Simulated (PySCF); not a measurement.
Gas-phase reaction: 3 CF₂ + 3 C₃H₆ (propylene) → 3 CH₃CHF₂ + C₆H₆

Computed with PySCF and rigid-rotor harmonic-oscillator thermochemistry at 1 bar. † marks an energy on the PBE0/def2-TZVP geometry and frequencies; other levels use their own. MP2 freezes the core. 6-31G* has spherical d functions here. All species are closed-shell singlets. B3LYP is the form with VWN-RPA correlation. MP2 isn't extrapolated to the basis-set limit; its ΔH°(298 K) is -987.9 kJ in def2-SVP and -981.2 kJ in def2-TZVPP. The harmonic model lacks anharmonicity and excited electronic states, which grow with temperature; levels with a mode under 35 cm⁻¹ are left out. Internal rotation in C₃H₆ (propylene), CH₃CHF₂ is treated as a harmonic vibration of one conformer, which makes the entropy rough.

```json
[
 {"level": "B3LYP/6-31G*", "ΔE electronic, kJ": "-955", "ΔH°(298 K), kJ": "-911", "ΔS°(298 K), J/K": "-406", "ΔG°(1200 K), kJ": "-421"},
 {"level": "B3LYP/def2-TZVP†", "ΔE electronic, kJ": "-923", "ΔH°(298 K), kJ": "-880", "ΔS°(298 K), J/K": "-404", "ΔG°(1200 K), kJ": "-394"},
 {"level": "BLYP/def2-TZVP†", "ΔE electronic, kJ": "-863", "ΔH°(298 K), kJ": "-820", "ΔS°(298 K), J/K": "-404", "ΔG°(1200 K), kJ": "-334"},
 {"level": "M06-2X/def2-TZVP†", "ΔE electronic, kJ": "-972", "ΔH°(298 K), kJ": "-929", "ΔS°(298 K), J/K": "-404", "ΔG°(1200 K), kJ": "-442"},
 {"level": "MP2/def2-TZVPP†", "ΔE electronic, kJ": "-1024", "ΔH°(298 K), kJ": "-981", "ΔS°(298 K), J/K": "-404", "ΔG°(1200 K), kJ": "-495"},
 {"level": "PBE0/def2-TZVP", "ΔE electronic, kJ": "-1003", "ΔH°(298 K), kJ": "-960", "ΔS°(298 K), J/K": "-404", "ΔG°(1200 K), kJ": "-473"},
 {"level": "ωB97M-V/def2-TZVP†", "ΔE electronic, kJ": "-931", "ΔH°(298 K), kJ": "-888", "ΔS°(298 K), J/K": "-404", "ΔG°(1200 K), kJ": "-402"},
 {"level": "ωB97X-V/def2-TZVP†", "ΔE electronic, kJ": "-961", "ΔH°(298 K), kJ": "-918", "ΔS°(298 K), J/K": "-404", "ΔG°(1200 K), kJ": "-432"}
]
```
ΔH° is lowest at MP2/def2-TZVPP† and highest at BLYP/def2-TZVP†. No reference value is set beside these.
